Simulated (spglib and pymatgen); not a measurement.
## Sc5Cl8: a form to analyse

```cif
data_Cl16Sc10
_chemical_formula_sum 'Sc10 Cl16'
_space_group_name_H-M_alt 'C2/m'
_space_group_IT_number 12
_space_group_name_Hall '-C 2y'
_cell_length_a 18.68765
_cell_length_b 3.56971
_cell_length_c 13.37427
_cell_angle_alpha 90.000
_cell_angle_beta 134.315
_cell_angle_gamma 90.000
loop_
_atom_site_label
_atom_site_type_symbol
_atom_site_symmetry_multiplicity
_atom_site_Wyckoff_symbol
_atom_site_fract_x
_atom_site_fract_y
_atom_site_fract_z
_atom_site_occupancy
Sc1 Sc 2 a 0.00000 0.00000 0.00000 1
Sc2 Sc 4 i 0.01215 0.50000 0.34629 1
Sc3 Sc 4 i 0.11757 0.00000 0.62340 1
Cl1 Cl 4 i 0.30894 0.00000 0.42866 1
Cl2 Cl 4 i 0.13265 0.50000 0.11290 1
Cl3 Cl 4 i 0.32787 0.00000 0.19007 1
Cl4 Cl 4 i 0.02418 0.00000 0.21641 1
```

Q: List the strongest reflections for neutron radiation (λ = 1.5401 Å).

A: Simulated powder pattern, neutron, λ = 1.5401 Å (kinematic, ideal powder, no thermal factors, coherent scattering alone; the 30 strongest lines at most, above 1 %, up to 2θ = 90°):

| 2θ (°) | I/Imax (%) | hkl |
|---|---|---|
| 13.23 | 39 | (200)+(-2 0 2) |
| 20.83 | 14 | (-2 0 3)+(201) |
| 21.14 | 18 | (-4 0 1)+(-4 0 3) |
| 29.56 | 24 | (202)+(-2 0 4) |
| 30.14 | 12 | (-6 0 2)+(-6 0 4) |
| 32.09 | 100 | (-3 1 3)+(310) |
| 37.30 | 37 | (311)+(-3 1 4) |
| 37.54 | 57 | (-5 1 1)+(-5 1 4) |
| 39.67 | 12 | (-8 0 3)+(-8 0 5) |
| 40.43 | 39 | (-6 0 6)+(600) |
| 44.13 | 16 | (-3 1 5)+(312) |
| 44.65 | 18 | (-7 1 5)+(-7 1 2) |
| 48.44 | 12 | (511)+(-5 1 6) |
| 50.11 | 45 | (114)+(-1 1 5) |
| 51.05 | 27 | (-9 1 5)+(-9 1 4) |
| 51.12 | 35 | (020) |
| 52.93 | 16 | (-9 1 3)+(-9 1 6) |
| 60.16 | 14 | (222)+(-2 2 4) |
| 61.01 | 15 | (-3 1 7)+(314) |
| 61.35 | 12 | (404)+(-4 0 8) |
| 62.67 | 12 | (-12 0 8)+(-12 0 4) |
| 67.11 | 34 | (-6 2 6)+(620) |
| 76.48 | 15 | (-11 1 10)+(-11 1 1) |
| 83.85 | 16 | (424)+(-4 2 8) |
| 84.11 | 22 | (-3 3 3)+(330) |
| 85.01 | 16 | (-12 2 8)+(-12 2 4) |
| 85.94 | 20 | (-13 1 2)+(-13 1 11) |
| 87.23 | 16 | (-5 3 1)+(-5 3 4) |
| 87.75 | 14 | (-6 2 9)+(623) |
| 89.31 | 17 | (714)+(-7 1 11) |

Structure: Materials Project mp-542449, relaxed with DFT. By spglib and pymatgen, symprec 0.01 Å.
